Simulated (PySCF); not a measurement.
Gas-phase reaction: N₂H₂ + 2 SiHCl + 4 H = 2 SiH₂ClNH₂

Energies from PySCF, thermal terms from the rigid-rotor harmonic-oscillator model, ideal gas at 1 bar. † marks an energy on the PBE0/def2-TZVP geometry and frequencies; other levels use their own. MP2 and CCSD(T) freeze the core. Open shells (unrestricted): H (multiplicity 2); the rest are closed-shell singlets. SiHCl, SiH₂ClNH₂: computed as isolated molecules; such fragments, hydroxides, amides, oligomers or adducts are transient or little studied in the gas. MP2 isn't extrapolated to the basis-set limit. CCSD(T) isn't extrapolated to the basis-set limit.

PBE/def2-SVP gives ΔH°(298 K) = -1563 kJ.

### Question
What do MP2/def2-TZVPP†, PBE/def2-TZVP†, CCSD(T)/def2-TZVPP† give?

### Answer
MP2/def2-TZVPP†: -1663 kJ; PBE/def2-TZVP†: -1586 kJ; CCSD(T)/def2-TZVPP†: -1647 kJ. For scale, ΔH°(298 K) is -1563 kJ at this level, -1650 kJ at ωB97M-V/def2-TZVP†, and runs from -1810 to -1404 kJ over the 20 levels computed († marks an energy on the PBE0/def2-TZVP geometry).
